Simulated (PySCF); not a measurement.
Gas-phase reaction: Si₂H₆ + 3 CH₃CHF₂ → 2 (CH₃)₃SiF + 4 F

Energies from PySCF, thermal terms from the rigid-rotor harmonic-oscillator model, ideal gas at 1 bar. † marks an energy on the PBE0/def2-TZVP geometry and frequencies; other levels use their own. CCSD(T) freezes the core. 6-31G* has spherical d functions here. Open shells (unrestricted): F (multiplicity 2); the rest are closed-shell singlets. Spin-orbit splitting is ignored; it lowers the true energy and changes the entropy of F. CCSD(T) isn't extrapolated to the basis-set limit.

LDA/def2-TZVP† gives ΔH°(298 K) = 1031 kJ.

Problem. What do CCSD(T)/def2-SVP†, HF/6-31G*, PBE/def2-SVP give?

Solution. CCSD(T)/def2-SVP†: 647 kJ; HF/6-31G*: 197 kJ; PBE/def2-SVP: 870 kJ. For scale, ΔH°(298 K) is 1031 kJ at this level, 633 kJ at ωB97M-V/def2-TZVP†, and runs from 182 to 1031 kJ over the 17 levels computed.
